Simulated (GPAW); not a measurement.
# Ta2NCl2 MXene monolayer in an electric field, part 2 of 2

Wanted: the out-of-plane polarisability of Ta2NCl2 MXene monolayer.

GPAW 26.7.0; GPAW, PAW setups; layer in a repeated cell with vacuum, relaxation of atoms and in-plane cell (the session's first sound run).

So far, dipole along the normal (e·Å): step 2 (relaxing the atoms) -8.5e-4; step 3 (the slab's potential) 1.9e-4; step 4 (In a field) -0.0735; step 5 (field on) -0.0367.

### 7. In a field

Level of this step: GPAW, PAW setups; slab in vacuum (GPAW).

Contents of run.py:

```python
import json
import numpy as np
from ase import Atoms
from gpaw import GPAW, PW
from gpaw.external import ConstantElectricField

slab = Atoms(
    ['Cl', 'Ta', 'N', 'Ta', 'Cl'],
    positions=[
        [-0.00000, 1.76307, 7.00000],
        [1.52686, 0.88153, 8.85507],
        [0.00000, 0.00000, 10.22296],
        [-0.00000, 1.76307, 11.59084],
        [1.52686, 0.88153, 13.44591]],
    cell=[[3.05372, -0.0, 0.0], [-1.52686, 2.6446, 0.0], [0.0, 0.0, 20.4459]],
    pbc=[True, True, False])

slab.calc = GPAW(mode=PW(500), xc='PBE', kpts={'size': (12, 12, 1), 'gamma': True},
                 occupations={'name': 'fermi-dirac', 'width': 0.05}, nbands='160%',
                 convergence={'density': 1e-05}, maxiter=200,
                 poissonsolver={'dipolelayer': 'xy'},
                 external=ConstantElectricField(0.05, [0, 0, 1]),
                 symmetry={'tolerance': 1e-3}, txt='slab.txt')
result = {}
energy = slab.get_potential_energy()
fermi = slab.calc.get_fermi_level()
v = slab.calc.get_electrostatic_potential().mean((0, 1)) - fermi
n = slab.calc.get_pseudo_density().mean((0, 1))
L = slab.cell[2, 2]
z = np.arange(len(v)) * L / len(v)
low, high = slab.positions[:, 2].min(), slab.positions[:, 2].max()
below, above = np.interp([low - 4.8, high + 4.8], z, v)
slopes = [np.interp(x, z, np.gradient(v, z)) for x in (low - 4.8, high + 4.8)]
eps = np.array([[slab.calc.get_eigenvalues(k, s) for k in range(len(slab.calc.get_ibz_k_points()))]
                for s in range(slab.calc.get_number_of_spins())]) - fermi
top, bottom = eps[eps < 0].max(), eps[eps > 0].min()
dipole = slab.get_dipole_moment()[2]
print(f'energy {energy:.4f} eV, Fermi level {fermi:.4f} eV, dipole {dipole:.5f} e A')
print(f'potential 4.8 A off the faces, from the Fermi level: lower {below:.4f} eV, upper {above:.4f} eV')
print(f'slope of the potential there: lower {slopes[0]:.5f}, upper {slopes[1]:.5f} eV/A')
print(f'nearest levels on the mesh: {top:.4f} and {bottom:.4f} eV')
print('magnetic moment', round(slab.get_magnetic_moment(), 3))
result.update(energy=energy, fermi=fermi, dipole=dipole, below=below, above=above, slopes=slopes, edges=[top, bottom],
              z=z.tolist(), v=v.tolist(), n=n.tolist(), positions=slab.positions.tolist(),
              forces=slab.get_forces(apply_constraint=False).tolist(), moments=slab.get_magnetic_moments().tolist())
json.dump(result, open('result.json', 'w'))
```

Run with:

```console
> OMP_NUM_THREADS=1 OPENBLAS_NUM_THREADS=1 python run.py
```

The program printed:

```text
energy -34.9191 eV, Fermi level 3.1541 eV, dipole 0.01837 e A
potential 4.8 A off the faces, from the Fermi level: lower 3.8314 eV, upper 3.4197 eV
slope of the potential there: lower -0.00059, upper 0.00056 eV/A
nearest levels on the mesh: -0.0097 and 0.0459 eV
magnetic moment 0.0
```

Run time: 2.9 min. Hardware: 1 thread of Arm Neoverse V2, shared host; peak memory 0.49 GiB.

### 8. In a field

Changes to run.py since step 7:

```diff
@@ -21,3 +21,3 @@
                  poissonsolver={'dipolelayer': 'xy'},
-                 external=ConstantElectricField(0.05, [0, 0, 1]),
+                 external=ConstantElectricField(0.1, [0, 0, 1]),
                  symmetry={'tolerance': 1e-3}, txt='slab.txt')
```

The program printed:

```text
energy -34.9205 eV, Fermi level 3.1537 eV, dipole 0.03675 e A
potential 4.8 A off the faces, from the Fermi level: lower 4.0378 eV, upper 3.2146 eV
slope of the potential there: lower -0.00061, upper 0.00056 eV/A
nearest levels on the mesh: -0.0083 and 0.0459 eV
magnetic moment 0.0
```

It took 2.8 min on 1 thread; peak memory 0.49 GiB.

The electrostatic potential energy of an electron (without an applied field's), less the Fermi level, planar mean by z:

| z (Å) | electrostatic potential energy of an electron (without an applied field's), less the Fermi level, planar mean (eV) |
| --- | --- |
| 0.0 | 3.63 |
| 0.5 | 4.04 |
| 1.0 | 4.04 |
| 1.5 | 4.04 |
| 2.0 | 4.04 |
| 2.5 | 4.04 |
| 3.0 | 4.04 |
| 3.5 | 4.04 |
| 4.0 | 4.03 |
| 4.5 | 4.02 |
| 5.0 | 3.96 |
| 5.5 | 3.67 |
| 6.0 | 2.13 |
| 6.5 | -5.81 |
| 7.0 | -22.0 |
| 7.5 | -7.99 |
| 8.0 | -6.41 |
| 8.5 | -19.2 |
| 9.0 | -24.4 |
| 9.5 | -10.8 |
| 10.0 | -10.5 |
| 10.5 | -9.45 |
| 11.0 | -12.2 |
| 11.5 | -25.4 |
| 12.0 | -17.8 |
| 12.5 | -6.14 |
| 13.0 | -9.92 |
| 13.5 | -22.0 |
| 14.0 | -4.95 |
| 14.5 | 1.68 |
| 15.0 | 2.92 |
| 15.5 | 3.15 |
| 16.0 | 3.20 |
| 16.5 | 3.21 |
| 17.0 | 3.21 |
| 17.5 | 3.21 |
| 18.0 | 3.21 |
| 18.5 | 3.21 |
| 19.0 | 3.21 |
| 19.5 | 3.21 |
| 20.0 | 3.22 |

The dipole is now 0.0367 e Å, against 1.9e-4 in the run without a field.

### 9. Field on

Changes to run.py since step 8:

```diff
@@ -21,3 +21,3 @@
                  poissonsolver={'dipolelayer': 'xy'},
-                 external=ConstantElectricField(0.1, [0, 0, 1]),
+                 external=ConstantElectricField(0.2, [0, 0, 1]),
                  symmetry={'tolerance': 1e-3}, txt='slab.txt')
```

The program printed:

```text
energy -34.9260 eV, Fermi level 3.1523 eV, dipole 0.07352 e A
potential 4.8 A off the faces, from the Fermi level: lower 4.4523 eV, upper 2.8051 eV
slope of the potential there: lower -0.00065, upper 0.00054 eV/A
nearest levels on the mesh: -0.0055 and 0.0458 eV
magnetic moment 0.0
```

Wall time 2.8 min (1 thread); peak memory 0.49 GiB.

The electrostatic potential energy of an electron (without an applied field's), less the Fermi level, planar mean oscillates, so the rows of the table below give means over windows of 1.99 Å about each position, cut where the curve ends. Its maxima inside the range that stand out by 2 % of the span (Å: eV): 0.6: 4.45, 7.8: -4.58, 9.7: -7.61, 10.7: -7.81, 12.7: -5.53. Its minima: 7.0: -21.7, 8.9: -25.5, 10.2: -14.2, 11.6: -26.1, 13.4: -23.0.

The electrostatic potential energy of an electron (without an applied field's), less the Fermi level, planar mean by z; means over each step:

| z (Å) | electrostatic potential energy of an electron (without an applied field's), less the Fermi level, planar mean (eV) |
| --- | --- |
| 0.99 | 4.37 |
| 2.98 | 4.45 |
| 4.97 | 4.18 |
| 6.96 | -8.86 |
| 8.95 | -15.4 |
| 10.94 | -15.9 |
| 12.93 | -12.9 |
| 14.92 | 1.25 |
| 16.91 | 2.80 |
| 18.90 | 2.81 |

The dipole is now 0.0735 e Å, against 1.9e-4 in the run without a field.

### 10. Field on

Changes to run.py since step 9:

```diff
@@ -21,3 +21,3 @@
                  poissonsolver={'dipolelayer': 'xy'},
-                 external=ConstantElectricField(0.2, [0, 0, 1]),
+                 external=ConstantElectricField(0.3, [0, 0, 1]),
                  symmetry={'tolerance': 1e-3}, txt='slab.txt')
```

The program printed:

```text
energy -34.9352 eV, Fermi level 3.1499 eV, dipole 0.11032 e A
potential 4.8 A off the faces, from the Fermi level: lower 4.8689 eV, upper 2.3972 eV
slope of the potential there: lower -0.00072, upper 0.00053 eV/A
nearest levels on the mesh: -0.0026 and 0.0456 eV
magnetic moment 0.0
```

Run time: 2.8 min. Hardware: 1 thread; peak memory 0.49 GiB.

Table of electrostatic potential energy of an electron (without an applied field's), less the Fermi level, planar mean by z:

| z (Å) | electrostatic potential energy of an electron (without an applied field's), less the Fermi level, planar mean (eV) |
| --- | --- |
| 0.0 | 3.63 |
| 0.5 | 4.87 |
| 1.0 | 4.87 |
| 1.5 | 4.87 |
| 2.0 | 4.87 |
| 2.5 | 4.87 |
| 3.0 | 4.87 |
| 3.5 | 4.87 |
| 4.0 | 4.86 |
| 4.5 | 4.85 |
| 5.0 | 4.78 |
| 5.5 | 4.47 |
| 6.0 | 2.90 |
| 6.5 | -5.10 |
| 7.0 | -21.4 |
| 7.5 | -7.47 |
| 8.0 | -5.98 |
| 8.5 | -18.8 |
| 9.0 | -24.2 |
| 9.5 | -10.7 |
| 10.0 | -10.5 |
| 10.5 | -9.51 |
| 11.0 | -12.4 |
| 11.5 | -25.6 |
| 12.0 | -18.2 |
| 12.5 | -6.58 |
| 13.0 | -10.5 |
| 13.5 | -22.6 |
| 14.0 | -5.66 |
| 14.5 | 0.904 |
| 15.0 | 2.12 |
| 15.5 | 2.34 |
| 16.0 | 2.39 |
| 16.5 | 2.39 |
| 17.0 | 2.40 |
| 17.5 | 2.40 |
| 18.0 | 2.40 |
| 18.5 | 2.40 |
| 19.0 | 2.40 |
| 19.5 | 2.40 |
| 20.0 | 2.43 |

The dipole is now 0.110 e Å, against 1.9e-4 in the run without a field.

### 11. The series

The members are put on one axis.

This step: induced dipole against applied field (GPAW 26.7.0).

Table of dipole along the normal by field:

| field (V/Å) | dipole along the normal (e·Å) |
| --- | --- |
| -0.200 | -0.0735 |
| -0.100 | -0.0367 |
| -0.050 | -0.0184 |
| 0.000 | 1.9e-4 |
| 0.050 | 0.0184 |
| 0.100 | 0.0367 |
| 0.200 | 0.0735 |
| 0.300 | 0.110 |

### 12. What came out

- work function, both faces: 3.62 eV
- dipole along the normal: 1.9e-4 e Å
- induced dipole per field: 0.368 e Å per V/Å
- out-of-plane polarisability per area, α/(ε0 A): 8.24 Å

The field induces 0.368 e Å per V/Å, a polarisable thickness α/(ε0 A) of 8.24 Å beside 6.45 Å between the outermost nuclei. A perfect conductor would give the distance between its two image planes; a dielectric of thickness t gives t(1 - 1/ε). The induced dipole is linear in the field over this range. The starting lattice was a guess from atomic radii; the relaxation moved it by -3 %. The cell holds an odd number of electrons, so without spin polarisation it must come out metallic and without a moment, whatever its true state. The layer's cell and atoms come from the relaxation; spin-orbit coupling and temperature are left out.

[Logs are printed without paths, hosts, clocks, repeated set-up lines and the standing remarks that a program may print on its own settings, such as how far it seeks lower states.]

[Hosts, paths, dates, database ids (printed as entryN), source tags and the programs' standing remarks are cut or masked in the printed files.]
